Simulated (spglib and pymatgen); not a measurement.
Space group P2₁/c (No. 14); a = 7.457 Å, b = 6.330 Å, c = 9.410 Å, α = 90.00°, β = 114.86°, γ = 90.00°

```csv
atom,site,symmetry,x,y,z
V,4e,1,0.2041,0.0183,0.4034
Pb,4e,1,0.6131,0.0970,0.2103
Pb,2a,-1,0.0000,0.0000,0.0000
O,4e,1,0.0374,0.5417,0.2249
O,4e,1,0.6675,0.4748,0.2117
O,4e,1,0.2481,0.7021,0.0250
O,4e,1,0.2768,0.2624,0.0200
```

Task: How many optical modes are there at Γ, of which symmetry, and which show in IR and Raman spectra?

Result: Point group 2/m, 26 atoms in the primitive cell, 78 modes. Γ = 18Ag + 18Bg + 21Au + 21Bu. Acoustic: Au + 2Bu. IR active: 20Au + 19Bu. Raman active: 18Ag + 18Bg. Silent: none. (Labels as in phonopy's character tables, standard setting.)

Coordinates from mp-20564 of the Materials Project (computed, not measured). Worked out with spglib and pymatgen to 0.01 Å.
